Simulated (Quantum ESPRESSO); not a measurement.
## Quadrupole interaction in Rb2LiScCl6

```xyz
10
Lattice="0.0000 5.1162 5.1162 5.1162 0.0000 5.1162 5.1162 5.1162 0.0000" Properties=species:S:1:pos:R:3 pbc="T T T"
Rb     7.6743     7.6743     7.6743
Rb     2.5581     2.5581     2.5581
Li     5.1162     5.1162     5.1162
Sc     0.0000     0.0000     0.0000
Cl     2.5032     5.1162     5.1162
Cl     7.7291     5.1162     5.1162
Cl     5.1162     2.5032     5.1162
Cl     5.1162     7.7291     5.1162
Cl     5.1162     5.1162     2.5032
Cl     5.1162     5.1162     7.7291
```
Geometry: a computed entry of the Materials Project; it was not checked against measured cells. It is Rb2LiScCl6 in Fm-3m; whether this form has been observed was not checked. Stability against distortions was not tested. The run has no spin polarisation.

Principal values are ordered |Vxx| ≤ |Vyy| ≤ |Vzz|, η = (Vxx − Vyy)/Vzz, and C_Q = eQVzz/h is given by its size. Cores are frozen. Against all-electron runs on small test molecules, this scheme's |Vzz| missed by −3 to −9 % on Cl.

Quadrupole moments taken as inputs (sizes, barn, from the tables of PySCF and pymatgen): ⁸⁵Rb 0.276, ⁷Li 0.0401, ⁴⁵Sc 0.22, ³⁵Cl 0.0817.

### Question
What do the calculations give at each independent site (field gradients by a PBE PAW density (pw.x of a modified build of Quantum ESPRESSO, JTH datasets) with the all-electron reconstruction of Petrilli and co-workers, 25 Ha, k-mesh 4×4×4 through Γ)?

### Answer
```tsv
site	site symmetry	Vzz (10²¹ V/m²)	η_Q	∣C_Q∣ (MHz)
Rb (atoms 1, 2)	-43m	0	–	0 (⁸⁵Rb)
Li (atom 3)	m-3m	0	–	0 (⁷Li)
Sc (atom 4)	m-3m	0	–	0 (⁴⁵Sc)
Cl (atoms 5, 6, 7, 8, 9, 10)	4mm	6.43	0.00	12.7 (³⁵Cl)
```
